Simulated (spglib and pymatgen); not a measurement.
# Ag₂S in P2₁2₁2₁

```cif
data_Ag8S4
_chemical_formula_sum 'Ag8 S4'
_space_group_name_H-M_alt 'P212121'
_space_group_IT_number 19
_space_group_name_Hall 'P 2ac 2ab'
_cell_length_a 4.33345
_cell_length_b 6.93262
_cell_length_c 7.29688
_cell_angle_alpha 90.000
_cell_angle_beta 90.000
_cell_angle_gamma 90.000
loop_
_space_group_symop_operation_xyz
  'x, y, z'
  '-x+1/2, -y, z+1/2'
  'x+1/2, -y+1/2, -z'
  '-x, y+1/2, -z+1/2'
loop_
_atom_site_label
_atom_site_type_symbol
_atom_site_symmetry_multiplicity
_atom_site_Wyckoff_symbol
_atom_site_fract_x
_atom_site_fract_y
_atom_site_fract_z
_atom_site_occupancy
Ag1 Ag 4 a 0.49195 0.22605 0.14230 1
Ag2 Ag 4 a 0.15426 0.38815 0.45628 1
S1 S 4 a 0.12201 0.00370 0.34296 1
```

Task: How many optical modes are there at Γ, of which symmetry, and which show in IR and Raman spectra?

Result: Point group 222, 12 atoms in the primitive cell, 36 modes. Γ = 9A + 9B1 + 9B2 + 9B3. Acoustic: B1 + B2 + B3. IR active: 8B1 + 8B2 + 8B3. Raman active: 9A + 8B1 + 8B2 + 8B3. Silent: none. (Labels as in phonopy's character tables, standard setting.)

Task: Can this crystal be polar, piezoelectric or chiral, and how many independent tensor components has it?

Result: 
| Item | Value |
|---|---|
| Point group | 222 |
| Centre of inversion | no |
| Chiral (Sohncke) group | yes |
| Spontaneous polarisation | forbidden |
| Dielectric tensor | 3 independent; non-zero ε11, ε22, ε33 |
| Piezoelectric tensor | 3 independent; non-zero d14, d25, d36 |
| Elastic tensor | 9 independent; non-zero C11, C12, C13, C22, C23, C33, C44, C55, C66 |

(Cartesian frame: a along x, b in the xy plane; Voigt indices.)

The structure is the DFT-relaxed one (GGA, GGA+U or r2SCAN) of Materials Project entry mp-1095694. Worked out with spglib and pymatgen to 0.01 Å.
